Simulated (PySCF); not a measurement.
Gas-phase reaction: 2 SbBr₃ ⇌ Sb₂ + 3 Br₂

Energies from PySCF (xtb for GFN2), thermal terms from the rigid-rotor harmonic-oscillator model, ideal gas at 1 bar. † marks an energy on the PBE0/def2-TZVP geometry and frequencies; other levels use their own. MP2 and CCSD(T) freeze the core. All species are closed-shell singlets. B3LYP is the form with VWN-RPA correlation. Sb: scalar-relativistic def2 core potential, no spin-orbit coupling. Br: all electrons, no relativistic terms. MP2 isn't extrapolated to the basis-set limit; its ΔH°(298 K) is 687.4 kJ in def2-SVP and 716.4 kJ in def2-TZVPP. CCSD(T) isn't extrapolated to the basis-set limit; its ΔH°(298 K) is 651.5 kJ in def2-SVP and 690.8 kJ in def2-TZVPP. The harmonic model lacks anharmonicity and excited electronic states, which grow with temperature; levels with a mode under 35 cm⁻¹ are left out. Soft modes under 120 cm⁻¹ make the harmonic entropy rough for SbBr₃.

| level | ΔE electronic, kJ | ΔH°(298 K), kJ | ΔS°(298 K), J/K | ΔG°(1400 K), kJ |
|---|---|---|---|---|
| B3LYP/def2-TZVP† | 706 | 701 | 241 | 380 |
| CCSD(T)/def2-SVP† | 657 | 652 | 241 | 331 |
| CCSD(T)/def2-TZVPP† | 696 | 691 | 241 | 370 |
| GFN2-xTB | 751 | 746 | 233 | 438 |
| MP2/def2-SVP† | 692 | 687 | 241 | 367 |
| PBE0/def2-SVP† | 733 | 728 | 241 | 408 |
| ωB97M-V/def2-TZVP† | 763 | 758 | 241 | 438 |
| ωB97X-V/def2-TZVP† | 777 | 772 | 241 | 451 |
ΔH° is lowest at CCSD(T)/def2-SVP† and highest at ωB97X-V/def2-TZVP†. No reference value is set beside these.
